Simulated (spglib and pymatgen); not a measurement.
Simulated powder pattern, Fe Kα, λ = 1.93735 Å (kinematic, ideal powder, no thermal factors, no anomalous dispersion; the 14 strongest lines at most, above 1 %, up to 2θ = 90°):

```csv
2θ (°),I/Imax (%)
17.38,30
34.02,3.2
35.17,11
38.44,100
49.74,41
60.89,28
63.84,5.4
65.28,24
72.30,9.3
74.34,4.2
74.35,15
82.37,9.6
84.34,3.1
```

Problem. Which structure gives this pattern?
A. V3Ge, Pm-3n (No. 223), a = b = c = 4.7402 Å, α = β = γ = 90.00°
B. TlBr, Fm-3m (No. 225), a = b = c = 6.6841 Å, α = β = γ = 90.00°
C. VGe2, P6₂22 (No. 180), a = b = 4.7742 Å, c = 6.5840 Å, α = β = 90.00°, γ = 120.00°
D. VBr2, P-3m1 (No. 164), a = b = 3.8236 Å, c = 6.4128 Å, α = β = 90.00°, γ = 120.00°

Solution. D, VBr2, P-3m1 (No. 164), a = b = 3.8236 Å, c = 6.4128 Å, α = β = 90.00°, γ = 120.00°

Other candidates: V3Ge, DFT-relaxed, Materials Project mp-1221; VGe2, DFT-relaxed, Materials Project mp-1084800; TlBr, DFT-relaxed, Materials Project mp-568560.

Structure: Materials Project mp-971787, relaxed with DFT. Analysis: spglib and pymatgen, 0.01 Å.
